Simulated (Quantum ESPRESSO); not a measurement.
Quantum ESPRESSO 7.5, DFT, PBE, plane waves, PseudoDojo 0.5 standard norm-conserving PBE (local tails restored to the Coulomb form): fcc Al, atoms displaced (Al8), 8 atoms. Basis and mesh were picked for this test and aren't claimed converged.

```fortran
&CONTROL
  calculation = 'scf'
  pseudo_dir = './pseudo'
  outdir = './out'
  tprnfor = .true.
  tstress = .false.
/
&SYSTEM
  ibrav = 0
  nat = 8
  ntyp = 1
  ecutwfc = 40.0
  ecutrho = 160.0
  occupations = 'smearing'
  smearing = 'mv'
  degauss = 0.02
/
&ELECTRONS
  conv_thr = 8e-09
  diagonalization = 'cg'
  diago_cg_maxiter = 5
/
ATOMIC_SPECIES
Al 26.9815 Al.upf
CELL_PARAMETERS angstrom
  0.000000000000   4.050000000000   4.050000000000
  4.050000000000   0.000000000000   4.050000000000
  4.050000000000   4.050000000000   0.000000000000
ATOMIC_POSITIONS crystal
Al   0.002640000000   0.002745000000   0.997263000000
Al   0.005864000000   0.001153000000   0.493777000000
Al   0.995394000000   0.509598000000   0.008538000000
Al   0.001009000000   0.489342000000   0.507214000000
Al   0.489977000000   0.001919000000   0.006160000000
Al   0.507292000000   0.989352000000   0.506755000000
Al   0.505036000000   0.494160000000   0.006729000000
Al   0.508003000000   0.505401000000   0.492000000000
K_POINTS automatic
6 6 6 0 0 0
```

```bash
OMP_NUM_THREADS=1 mpirun -np 32 pw.x -nk 32 -in pw.in
```

The program reports k-points computed: 112, bands: 16, electrons: 24, G-vectors of the density: 30731, FFT grid: 45×45×45.

It runs on a single node (Intel Xeon 6 (Granite Rapids), 96 cores on 1 socket, 2 hardware threads a core, 3 L3 cache groups, 3 NUMA nodes).

On 32 ranks this takes 9.9 s. Times are wall-clock medians of two to five runs, from launch to exit, with nothing else on the machine. Unless noted, each process is bound to its own block of adjacent cores. The times hold for this build (conda-forge: Open MPI 5.0, OpenMP, OpenBLAS 0.3.34 (pthreads), FFTW, ScaLAPACK, ELPA). Scratch files lie in a memory file system.

Q: What should be changed to get the same answer (within 1.0 meV/atom in energy, 10 meV/Å in forces (largest component)) sooner? Keep to 32 cores.

A: Several could match; the one computed here: going from diagonalization = cg, diago_cg_maxiter = 5, diago_rmm_ndim = 4 (default) to diagonalization = rmm-davidson, diago_cg_maxiter = 20 (default), diago_rmm_ndim = 2, one of the fastest among the values tried that keep the result.

```diff
-  diagonalization = 'cg'
-  diago_cg_maxiter = 5
+  diagonalization = 'rmm-davidson'
+  diago_rmm_ndim = 2
```

Time: 9.9 s to 4.7 s (2.1× as fast). The largest move is in non-local projectors (h_psi:calbec, add_vuspsi, s_psi): 3.1 s to 0.45 s. These two results differ by: energy under 0.001 meV/atom, forces (largest component) 0.085 meV/Å. Others tried: diagonalization = david (default), diago_rmm_ndim = 4 (default), diago_david_ndim = 4, diago_cg_maxiter = 20 (default) (4.8 s); diagonalization = david (default), diago_rmm_ndim = 4 (default), diago_david_ndim = 3, diago_cg_maxiter = 20 (default) (4.9 s); diagonalization = rmm-davidson, diago_rmm_ndim = 4 (default), diago_cg_maxiter = 20 (default) (5.5 s); diagonalization = rmm-davidson, diago_rmm_ndim = 6, diago_cg_maxiter = 20 (default) (5.7 s); diagonalization = david (default), diago_rmm_ndim = 4 (default), diago_thr_init = 1e-05, diago_cg_maxiter = 20 (default) (5.7 s); diagonalization = rmm-davidson, diago_rmm_ndim = 4 (default), diago_rmm_conv = true, diago_cg_maxiter = 20 (default) (5.7 s); diagonalization = david (default), diago_rmm_ndim = 4 (default), diago_cg_maxiter = 20 (default) (5.9 s); diagonalization = david (default), diago_rmm_ndim = 4 (default), diago_full_acc = true, diago_cg_maxiter = 20 (default) (5.9 s); diagonalization = rmm-paro, diago_rmm_ndim = 4 (default), diago_cg_maxiter = 20 (default) (7.8 s); diagonalization = cg, diago_rmm_ndim = 4 (default), diago_cg_maxiter = 20 (default) (10.0 s); diagonalization = paro, diago_rmm_ndim = 4 (default), diago_cg_maxiter = 20 (default) (12 s).
